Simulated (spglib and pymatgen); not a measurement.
ZnNi3N in Pm-3m

```cif
data_NNi3Zn
_chemical_formula_sum 'Zn1 Ni3 N1'
_space_group_name_H-M_alt 'Pm-3m'
_space_group_IT_number 221
_space_group_name_Hall '-P 4 2 3'
_cell_length_a 3.72701
_cell_length_b 3.72701
_cell_length_c 3.72701
_cell_angle_alpha 90.000
_cell_angle_beta 90.000
_cell_angle_gamma 90.000
loop_
_atom_site_label
_atom_site_type_symbol
_atom_site_symmetry_multiplicity
_atom_site_Wyckoff_symbol
_atom_site_fract_x
_atom_site_fract_y
_atom_site_fract_z
_atom_site_occupancy
Zn1 Zn 1 a 0.00000 0.00000 0.00000 1
Ni1 Ni 3 c 0.00000 0.50000 0.50000 1
N1 N 1 b 0.50000 0.50000 0.50000 1
```

Task: Describe the stacking of atomic layers parallel to (001) and the surface mesh of an ideal cut.

Result: Surface mesh 3.727 Å × 3.727 Å, angle 90.0°, area 13.89 Å². The stacking repeats (up to a lateral shift) every 3.727 Å. Layers (atoms within 0.1 Å grouped), per mesh:

```json
[
 {"layer": "1", "height (Å)": "0.00", "atoms": "N Ni2", "gap to next (Å)": "1.86"},
 {"layer": "2", "height (Å)": "1.86", "atoms": "Ni Zn", "gap to next (Å)": "1.86"}
]
```

Coordinates from mp-1069270 of the Materials Project (computed, not measured). By spglib and pymatgen, symprec 0.01 Å.
